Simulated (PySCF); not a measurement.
Gas-phase reaction: 2 BClF + H2 + 2 HCl = 2 BHCl2 + 2 HF

Computed with PySCF and rigid-rotor harmonic-oscillator thermochemistry at 1 bar. † marks an energy on the PBE0/def2-TZVP geometry and frequencies; other levels use their own. MP2 freezes the core. 6-31G* has spherical d functions here. Open shells (unrestricted): BClF (multiplicity 2); the rest are closed-shell singlets. MP2 isn't extrapolated to the basis-set limit.

MP2/def2-SVP† gives ΔH°(298 K) = -323 kJ.

Problem. What do ωB97M-V/def2-TZVP†, HF/6-31G*, BLYP/def2-TZVP† give?

Solution. ωB97M-V/def2-TZVP†: -337 kJ; HF/6-31G*: -213 kJ; BLYP/def2-TZVP†: -279 kJ. For scale, ΔH°(298 K) is -323 kJ at this level, -337 kJ at ωB97M-V/def2-TZVP†, and runs from -398 to -213 kJ over the 20 levels computed.
